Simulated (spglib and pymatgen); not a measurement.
```yaml
crystal:
  lattice:
    - [-1.69963, 1.69963, 4.35708]
    - [1.69963, -1.69963, 4.35708]
    - [1.69963, 1.69963, -4.35708]
  atoms:
    - { symbol: Hf, position: [0.00000, 0.00000, 0.00000] }
    - { symbol: Pd, position: [0.33903, 0.33903, 0.00000] }
    - { symbol: Pd, position: [0.66097, 0.66097, 0.00000] }
```

Task: Give the reciprocal lattice vectors (with 2π) and the volume of the Brillouin zone.

Result: rows in 1/Å:
```
0.0000  1.8484  0.7210
1.8484  0.0000  0.7210
1.8484  1.8484  0.0000
```

Zone volume 4.927 Å⁻³.

Task: How many irreducible k-points remain of a Γ-centred 9×9×9 mesh, with time reversal?

Result: 75 of 729.

Structure: Materials Project mp-1207004, relaxed with DFT. Analysis: spglib and pymatgen, 0.01 Å.
